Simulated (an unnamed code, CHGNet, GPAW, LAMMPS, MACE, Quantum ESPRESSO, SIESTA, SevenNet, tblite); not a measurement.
# Running glassy 75Sc2O3-25SiO2 (mol %) (72 atoms) with GPAW, part 2 of 2

Aim: run glassy 75Sc2O3-25SiO2 (mol %) (72 atoms) in GPAW and see how near its forces come to a plane-wave reference.

Program: GPAW 26.7.0; the method stands at each step. Banners, paths, timers and routine set-up lines are dropped from the logs unmarked, and long logs keep their key lines alone; longer cuts are marked.

So far. Step 2 (PBE, LCAO dzp, h 0.18 Å): Forces lie 26 % from the reference's. Step 3 (PBE, LCAO dzp, h 0.18 Å, other mixer settings): Against the first run (26 %), the force difference from the reference is 26 %: another solver or mixer reaches the same state.

## (4) RPBE, LCAO dzp, h 0.18 Å

Method: Kohn-Sham DFT, RPBE, PAW, atomic orbitals (dzp).

The input, run.py:

```python
import numpy as np
from ase.io import read
from gpaw import GPAW, FermiDirac

atoms = read("structure.xyz")
atoms.calc = GPAW(
    mode="lcao",
    basis="dzp",
    h=0.18,
    xc="RPBE",
    kpts={"size": (1, 1, 1), "gamma": True},
    occupations=FermiDirac(0.05),
    maxiter=200,
    symmetry={"point_group": False},
    txt="gpaw.txt",
)
energy = atoms.get_potential_energy(force_consistent=True)
forces = atoms.get_forces()
print(f"energy {energy:.6f} eV")
print("forces (eV/A)")
for i, (a, f) in enumerate(zip(atoms, forces)):
    print(f"{i:4d} {a.symbol:2s} {f[0]:10.5f} {f[1]:10.5f} {f[2]:10.5f}")
print(f"Fermi level {atoms.calc.get_fermi_level():.4f} eV")
for k in range(len(atoms.calc.get_ibz_k_points())):
    for s in range(atoms.calc.get_number_of_spins()):
        e = atoms.calc.get_eigenvalues(kpt=k, spin=s)
        n = np.searchsorted(e, atoms.calc.get_fermi_level())
        print(f"k {k} spin {s} levels about the Fermi level:", np.round(e[max(n - 6, 0):n], 4).tolist(), "|", np.round(e[n:n + 6], 4).tolist())
```

The input, structure.xyz:

```xyz
72
Lattice="9.74015 0.00000 0.00000 0.00000 9.74015 0.00000 0.00000 0.00000 9.74015" Properties=species:S:1:pos:R:3 pbc="T T T"
[... 72 atom lines left out: the same atoms as in the first run ...]
```

Run with:

```bash
OMP_NUM_THREADS=1 python run.py > output.txt
```

Output:

```text
energy -533.720200 eV
forces (eV/A)
   0 Sc   -0.78526   -0.30891    1.35048
   1 Sc   -0.53038    0.62226    1.01801
   2 Sc    0.67284    0.92591   -1.00051
   3 Sc    0.41352    0.40210    0.73191
   4 Sc    0.18710   -0.34321    0.18540
   5 Sc    0.93947   -1.65258   -1.61691
   6 Sc    0.82913   -1.22024   -0.12533
   7 Sc    0.10658   -1.51524    0.10996
   8 Sc    1.07898    0.61643    1.86716
   9 Sc   -0.54216    0.12673   -0.67671
  10 Sc   -0.11502   -1.94014    0.97439
  11 Sc    1.16109    2.28113   -0.03403
[...]
67 O    -0.13192   -0.17568    0.77095
  68 O     0.30057   -0.25025   -0.08310
  69 O    -0.67205    0.05851   -2.39240
  70 O    -0.75130    1.20498    0.27793
  71 O    -0.39372    0.30881    0.03306
Fermi level 6.0636 eV
k 0 spin 0 levels about the Fermi level: [4.0865, 4.1927, 4.2743, 4.3584, 4.4012, 4.6729] | [7.2953, 7.4672, 7.6322, 7.7347, 7.8936, 7.9272]
```

gpaw.txt:

```text
Input parameters:
  mode=LCAO(),
  basis={'default': 'dzp'},
  h=0.18,
  kpts=MonkhorstPack(size=(1, 1, 1), gamma=True),
  maxiter=200,
  occupations=Occupations(name='fermi-dirac', width=0.05, fixmagmom=False),
  symmetry=Symmetry(point_group=False),
  xc=XC(name='RPBE')
[... lines left out ...]
  Fermi-Dirac:
[... lines left out ...]
convergence criteria:
- Maximum [total energy] change in last 3 cyles: 0.0005 eV / valence electron
[... lines left out ...]
Converged in 11 steps
[... lines left out ...]
  Free energy:    -533.720200
[... lines left out ...]
Fermi level: 6.064
[... lines left out ...]
|          0 |       -44.676 |     2.000 |
|        ... |               |           |
|        264 |         3.986 |     2.000 |
|        265 |         4.014 |     2.000 |
[...]
|        279 |         8.023 |     0.000 |
|        ... |               |           |
|        330 |         9.561 |     0.000 |
Gap: 2.622 eV
Transition (v -> c):
  (s=0, k=0, n=271, [0.00, 0.00, 0.00]) -> (s=0, k=0, n=272, [0.00, 0.00, 0.00])
No difference between direct/indirect transitions
```

Hardware: 1 thread of Arm Neoverse V1, shared host.

Numbers from this run, and their distance from the reference:

* r.m.s. force component: 0.9919 eV/Å
* r.m.s. difference of force components: 247.2 meV/Å
* longest difference of force vectors: 974.9 meV/Å
* force difference over r.m.s. force: 29.14 %
* slope of forces against the reference's: 1.141
* correlation of force components: 0.976
* gap (highest filled to lowest empty level): 2.622 eV
* gap difference: -0.0717 eV

Against the first run (26 %), the force difference from the reference is 29 %; the model has changed, so this is no error of the program alone.

## (5) Side by side

Differences are against the plane-wave reference, forces as r.m.s. over components; share is that over the reference's r.m.s. force, slope the least-squares factor from reference forces to these. Total energies of different programs have different zeros and aren't compared.

```
                                               run  Δ force, r.m.s. (meV/Å)  share (%)  slope  Δ gap (eV)  cores
                                         reference                        -          -      -           -      4
                      GPAW PBE, LCAO dzp, h 0.18 Å                      217       25.6  1.123     -0.0926      1
GPAW PBE, LCAO dzp, h 0.18 Å, other mixer settings                      217       25.6  1.123      -0.092      2
                     GPAW RPBE, LCAO dzp, h 0.18 Å                      247       29.1  1.141     -0.0717      1
```

Within one program, basis, potentials and functional, energies share a zero. Each run against its twin at the usual cutoff or grid and solver:

```
                                               run                twin  Δ energy (meV/atom)  Δ force, r.m.s. (meV/Å)
GPAW PBE, LCAO dzp, h 0.18 Å, other mixer settings  LCAO dzp, h 0.18 Å                    0                     1.32
```

## (6) Summary of results

```
nearest in forces : a tie at 26 % of 2 runs: GPAW PBE, LCAO dzp, h 0.18 Å; GPAW PBE, LCAO dzp, h 0.18 Å, other mixer settings
```

The PBE runs in local orbitals differ by 26 % in each run; basis, grid and potentials can all enter. Rows with another functional or a dispersion term differ by 29 % (GPAW RPBE, LCAO dzp, h 0.18 Å), which mixes the change of model with differences of basis and potentials. GPAW PBE, LCAO dzp, h 0.18 Å, other mixer settings stiffens the forces by a factor of 1.12 while following their directions (correlation 0.981); the slopes of the 3 GPAW runs lie between 1.12 and 1.14. At the same functional, the gap of these runs lies 0.09 eV below the reference's 2.69 eV. The quench rate of 20 K/ps is many orders above laboratory rates, so the cell is likely richer in defects and strain than a real sample. The network of bonds at the start is that of the classical potential that made the cell, and needn't be the one that DFT or experiment would give. The electronic-structure runs sample only Γ, in a cell whose shortest periodic width is 10 Å.

[Also dropped from logs without a mark: logging warnings of Python, and SIESTA's first energy breakdown and zero terms.]

[Logs are printed without paths, hosts, clocks, repeated set-up lines and the standing remarks that a program may print on its own settings, such as how far it seeks lower states.]

[Hosts, paths, dates, database ids (printed as entryN), source tags and the programs' standing remarks are cut or masked in the printed files.]

[This study's Quantum ESPRESSO runs used version 7.5.]
